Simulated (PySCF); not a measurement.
Gas-phase reaction: 3 H2CSiH2 → (CH3)2SiH2 + Si2C + 4 H

Energies from PySCF, thermal terms from the rigid-rotor harmonic-oscillator model, ideal gas at 1 bar. † marks an energy on the PBE0/def2-TZVP geometry and frequencies; other levels use their own. MP2 and CCSD(T) freeze the core. 6-31G* has spherical d functions here. Open shells (unrestricted): H (multiplicity 2); the rest are closed-shell singlets. B3LYP is the form with VWN-RPA correlation. H2CSiH2: computed as isolated molecules; such fragments, hydroxides, amides, oligomers or adducts are transient or little studied in the gas. MP2 isn't extrapolated to the basis-set limit. CCSD(T) isn't extrapolated to the basis-set limit. Warning, large T1 diagnostic: Si2C (CCSD(T)/def2-SVP†). Warning, point group unlike the PBE0 one: Si2C (B3LYP/6-31G*).

```json
[
 {"level": "B3LYP/6-31G*", "ΔH°(298 K), kJ": "759"},
 {"level": "BLYP/def2-TZVP†", "ΔH°(298 K), kJ": "___"},
 {"level": "CCSD(T)/def2-SVP†", "ΔH°(298 K), kJ": "___"},
 {"level": "HF/def2-TZVP†", "ΔH°(298 K), kJ": "557"},
 {"level": "MP2/def2-TZVPP†", "ΔH°(298 K), kJ": "702"},
 {"level": "PBE/def2-SVP", "ΔH°(298 K), kJ": "738"},
 {"level": "PBE0/def2-QZVP†", "ΔH°(298 K), kJ": "___"},
 {"level": "PBE0/def2-TZVP", "ΔH°(298 K), kJ": "739"},
 {"level": "LDA/def2-TZVP†", "ΔH°(298 K), kJ": "___"}
]
```

Complete the blanks.


- BLYP/def2-TZVP†, ΔH°(298 K), kJ: 778
- CCSD(T)/def2-SVP†, ΔH°(298 K), kJ: 725
- PBE0/def2-QZVP†, ΔH°(298 K), kJ: 741
- LDA/def2-TZVP†, ΔH°(298 K), kJ: 839
